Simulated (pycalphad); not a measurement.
Computed with pycalphad from the COST 507 light-alloy database (1999), at 1 atm. The database dates from 1999; later assessments differ in places, in temperatures and in the compounds included. Amounts are mole fractions of atoms. Diffusion is slow at the low end, where real alloys seldom reach equilibrium.

**Question.** Give the equilibrium state of Mg-1.05Al-1.62Cu (at.%) at 500 K.

**Answer.** hcp, fraction 0.961, with 0.05 Al, <0.01 Cu at.%; LAVES_C15, fraction 0.039, with 25.4 Al, 41.3 Cu at.%.

**Question.** Give the equilibrium state of Mg-1.05Al-1.62Cu (at.%) at 425 K.

**Answer.** hcp, fraction 0.960, with 0.01 Al, <0.01 Cu at.%; LAVES_C15, fraction 0.026, with 24.3 Al, 42.4 Cu at.%; LAVES_C36, fraction 0.014, with 29.4 Al, 37.2 Cu at.%.

Database names, with the compositions (at.%) that they take in these runs: LAVES_C15: Cu 41-44 Mg 33 Al 22-25; LAVES_C36: Cu 37 Mg 33 Al 29.
